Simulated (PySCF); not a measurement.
Gas-phase reaction: Si(NH₂)₄ + SiH + 3 H → 2 SiH₂(NH₂)₂

Energies from PySCF, thermal terms from the rigid-rotor harmonic-oscillator model, ideal gas at 1 bar. † marks an energy on the PBE0/def2-TZVP geometry and frequencies; other levels use their own. MP2 freezes the core. 6-31G* has spherical d functions here. Open shells (unrestricted): SiH (multiplicity 2), H (multiplicity 2); the rest are closed-shell singlets. Spin-orbit splitting is ignored; it lowers the true energy and changes the entropy of SiH. B3LYP is the form with VWN-RPA correlation. Si(NH₂)₄, SiH₂(NH₂)₂: computed as isolated molecules; such fragments, hydroxides, amides, oligomers or adducts are transient or little studied in the gas. MP2 isn't extrapolated to the basis-set limit.

```json
[
 {"level": "B3LYP/6-31G*", "ΔH°(298 K), kJ": "-944"},
 {"level": "HF/6-31G*", "ΔH°(298 K), kJ": "-743"},
 {"level": "HF/def2-TZVP†", "ΔH°(298 K), kJ": "___"},
 {"level": "M06-2X/def2-TZVP†", "ΔH°(298 K), kJ": "-939"},
 {"level": "MP2/def2-TZVPP†", "ΔH°(298 K), kJ": "-926"},
 {"level": "PBE/def2-SVP", "ΔH°(298 K), kJ": "___"},
 {"level": "PBE0/def2-SVP†", "ΔH°(298 K), kJ": "___"},
 {"level": "ωB97M-V/def2-TZVP†", "ΔH°(298 K), kJ": "___"},
 {"level": "ωB97X-V/def2-TZVP†", "ΔH°(298 K), kJ": "-961"}
]
```

Problem. Fill in the missing entries.

Solution. 
- HF/def2-TZVP†, ΔH°(298 K), kJ: -766
- PBE/def2-SVP, ΔH°(298 K), kJ: -924
- PBE0/def2-SVP†, ΔH°(298 K), kJ: -926
- ωB97M-V/def2-TZVP†, ΔH°(298 K), kJ: -951
